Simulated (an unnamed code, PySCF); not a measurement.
Potential energy curve for NaH, singlet.

RMP2 = MP2 on RHF/cc-pVQZ, frozen core in the unnamed code; UKS-M06-2X/6-31G* = unrestricted M06-2X/6-31G*, spherical d run with PySCF; RKS-B3LYP = restricted B3LYP/cc-pVQZ run with the unnamed code; RKS-B3LYP/6-31G* = restricted B3LYP/6-31G*, spherical d in PySCF 2.14.0.

Energies are in kJ/mol, each relative to the lowest point of its own curve near equilibrium.

| R / Å | RMP2 | UKS-M06-2X/6-31G* | RKS-B3LYP | RKS-B3LYP/6-31G* |
|---|---|---|---|---|
| 1.42 | … | 90.1 | 87.9 | 88.6 |
| 1.51 | 61.2 | 52.0 | 50.6 | 51.5 |
| 1.63 | … | 20.5 | 19.7 | 20.6 |
| 1.69 | … | 11.0 | 10.5 | 11.2 |
| 1.77 | 5.6 | 3.3 | 3.1 | 3.5 |
| 1.80 | … | 1.6 | 1.6 | 1.9 |
| 1.89 | 0.0 | 0.0 | 0.0 | 0.0 |
| 1.95 | … | 1.2 | 1.0 | 1.0 |
| 2.02 | … | 4.4 | 3.9 | 3.8 |
| 2.05 | 3.5 | 6.3 | 5.6 | 5.5 |
| 2.23 | 16.7 | 22.1 | 19.9 | 20.2 |
| 2.37 | 30.9 | 38.1 | 34.3 | 35.0 |
| 2.56 | 52.8 | 62.2 | 55.9 | 57.2 |
| 2.86 | 89.3 | 101.7 | 90.6 | 93.3 |
| 3.12 | 120.1 | 134.7 | 118.8 | 122.9 |
| 3.45 | 155.9 | 159.4 | 150.4 | 156.9 |
| 3.78 | 187.3 | 173.0 | 177.1 | 186.3 |
| 4.21 | 221.3 | 181.4 | 204.8 | 217.7 |
| 4.64 | 247.5 | — | 226.0 | 242.4 |
| 5.18 | 270.3 | — | 245.5 | 265.6 |
| 5.63 | 281.2 | — | 257.2 | 279.9 |
| 6.67 | 283.0 | — | 274.6 | 300.3 |
| 7.55 | 265.9 | — | 283.0 | 309.0 |

Problem. What belongs in the gaps?

Solution. 
- 1.42, RMP2: 102.7
- 1.63, RMP2: 26.0
- 1.69, RMP2: 15.0
- 1.80, RMP2: 3.4
- 1.95, RMP2: 0.1
- 2.02, RMP2: 2.1

Dashes: no converged value, or the column stops at the first point that the program doubted or that broke a chosen test of continuity, which isn't proof of a fault.

The restricted form behind RMP2, RKS-B3LYP, RKS-B3LYP/6-31G* keeps the bonding electrons paired and can't separate into open-shell fragments. The T1 diagnostic of CCSD on the restricted reference of RMP2 exceeds 0.045 at 2.86 to 7.55 Å. The unrestricted solution behind UKS-M06-2X/6-31G* changes between 4.21 and 4.64 Å, which can leave a kink. The unrestricted determinant behind UKS-M06-2X/6-31G* is spin-contaminated at 3.45 to 4.21, 5.63 to 7.55 Å (<S²> up to 1.0, against 0.00 for a pure singlet).
